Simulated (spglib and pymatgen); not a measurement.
# Ce$_{2}$SO$_{2}$ in P-3m1

Space group P-3m1 (No. 164); a = b = 3.979 Å, c = 6.875 Å, α = β = 90.00°, γ = 120.00°

| atom | site | symmetry | x | y | z |
|---|---|---|---|---|---|
| Ce | 2d | 3m. | 0.3333 | 0.6667 | 0.2798 |
| S | 1a | -3m. | 0.0000 | 0.0000 | 0.0000 |
| O | 2d | 3m. | 0.6667 | 0.3333 | 0.3733 |

List all atoms of the conventional cell.

5 atoms, in fractional coordinates:

```
atom       x       y       z
----  ------  ------  ------
Ce    0.3333  0.6667  0.2798
Ce    0.6667  0.3333  0.7202
S     0.0000  0.0000  0.0000
O     0.3333  0.6667  0.6267
O     0.6667  0.3333  0.3733
```

Structure: Materials Project mp-3972, relaxed with DFT. Analysis: spglib and pymatgen, 0.01 Å.
